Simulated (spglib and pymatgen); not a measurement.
# Ho5Ni2Bi: a form to analyse

```yaml
crystal:
  lattice:
    - [-3.80956, 3.80956, 6.69276]
    - [3.80956, -3.80956, 6.69276]
    - [3.80956, 3.80956, -6.69276]
  atoms:
    - { symbol: Ho, position: [0.00000, 0.00000, 0.00000] }
    - { symbol: Ho, position: [0.50000, 0.50000, 0.00000] }
    - { symbol: Ho, position: [0.02188, 0.52188, 0.81014] }
    - { symbol: Ho, position: [0.97812, 0.47812, 0.18986] }
    - { symbol: Ho, position: [0.52188, 0.71174, 0.50000] }
    - { symbol: Ho, position: [0.47812, 0.28826, 0.50000] }
    - { symbol: Ho, position: [0.71174, 0.21174, 0.18986] }
    - { symbol: Ho, position: [0.28826, 0.78826, 0.81014] }
    - { symbol: Ho, position: [0.21174, 0.02188, 0.50000] }
    - { symbol: Ho, position: [0.78826, 0.97812, 0.50000] }
    - { symbol: Ni, position: [0.36812, 0.86812, 0.23624] }
    - { symbol: Ni, position: [0.63188, 0.13188, 0.76376] }
    - { symbol: Ni, position: [0.86812, 0.63188, 0.50000] }
    - { symbol: Ni, position: [0.13188, 0.36812, 0.50000] }
    - { symbol: Bi, position: [0.75000, 0.75000, 0.00000] }
    - { symbol: Bi, position: [0.25000, 0.25000, 0.00000] }
```

Problem. Give the reciprocal lattice vectors (with 2π) and the volume of the Brillouin zone.

Solution. rows in 1/Å:
```
0.0000  0.8247  0.4694
0.8247  0.0000  0.4694
0.8247  0.8247  0.0000
```

Zone volume 0.6384 Å⁻³.

Problem. How many irreducible k-points remain of a Γ-centred 4×4×4 mesh, with time reversal?

Solution. 13 of 64.

The structure is the DFT-relaxed one (GGA, GGA+U or r2SCAN) of Materials Project entry mp-1189131. By spglib and pymatgen, symprec 0.01 Å.
